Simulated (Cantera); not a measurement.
Cantera with NASA thermochemical tables; ideal gases at 1 bar, condensed phases pure. Values are per mole of reaction as written; species without (g) are pure solids or liquids, kept so even where they would boil at 1 bar.

3 LiF(g) + NO2(g) → 3 Li + 2 O(g) + NF3(g)

```csv
T (K),ΔH° (kJ),ΔS° (J/K),ΔG° (kJ),log10 K,condensed phases
375,1358.2,-160.7,1418.5,-197.58,Li(s)
425,1360.6,-154.7,1426.3,-175.30,Li(s)
475,1372.3,-128.9,1433.5,-157.64,Li(l)
525,1375.0,-123.4,1439.8,-143.25,Li(l)
575,[?],[?],[?],[?],Li(l)
625,1380.2,-114.3,1451.7,-121.32,Li(l)
675,[?],[?],[?],[?],Li(l)
725,[?],[?],[?],[?],Li(l)
775,[?],[?],[?],[?],Li(l)
```

Question: Some entries are withheld; supply them.

Answer: 
- 575, ΔH° (kJ): 1377.7
- 575, ΔS° (J/K): -118.6
- 575, ΔG° (kJ): 1445.9
- 575, log10 K: -131.34
- 675, ΔH° (kJ): 1382.8
- 675, ΔS° (J/K): -110.5
- 675, ΔG° (kJ): 1457.3
- 675, log10 K: -112.77
- 725, ΔH° (kJ): 1385.2
- 725, ΔS° (J/K): -106.9
- 725, ΔG° (kJ): 1462.8
- 725, log10 K: -105.39
- 775, ΔH° (kJ): 1387.6
- 775, ΔS° (J/K): -103.7
- 775, ΔG° (kJ): 1468.0
- 775, log10 K: -98.94
